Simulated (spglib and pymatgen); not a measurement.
```
SrBeF4
1.0
    5.34872     0.00000     0.00000
    0.00000     8.18198     0.00000
   -5.22906     0.00000     6.78127
Sr Be F
4 4 16
Direct
  0.97042   0.30749   0.66997
  0.02958   0.69251   0.33003
  0.02958   0.80749   0.83003
  0.97042   0.19251   0.16997
  0.56927   0.95373   0.31545
  0.43073   0.04627   0.68455
  0.43073   0.45373   0.18455
  0.56927   0.54627   0.81545
  0.79020   0.08814   0.82287
  0.20980   0.91186   0.17713
  0.20980   0.58814   0.67713
  0.79020   0.41186   0.32287
  0.58914   0.37764   0.90242
  0.41086   0.62236   0.09758
  0.41086   0.87764   0.59758
  0.58914   0.12236   0.40242
  0.23998   0.18246   0.53057
  0.76002   0.81754   0.46943
  0.76002   0.68246   0.96943
  0.23998   0.31754   0.03057
  0.29760   0.04184   0.80290
  0.70240   0.95816   0.19710
  0.70240   0.54184   0.69710
  0.29760   0.45816   0.30290
```

Question: Give the reciprocal lattice vectors (with 2π) and the volume of the Brillouin zone.

Answer: rows in 1/Å:
```
1.1747  0.0000  0.9058
0.0000  0.7679  0.0000
0.0000  0.0000  0.9265
```

Zone volume 0.8358 Å⁻³.

Question: Reduce the Γ-centred 5×3×4 Monkhorst–Pack mesh by symmetry and time reversal: how many points are left?

Answer: 22 of 60.

The structure is the DFT-relaxed one (GGA, GGA+U or r2SCAN) of Materials Project entry mp-9726. Worked out with spglib and pymatgen to 0.01 Å.
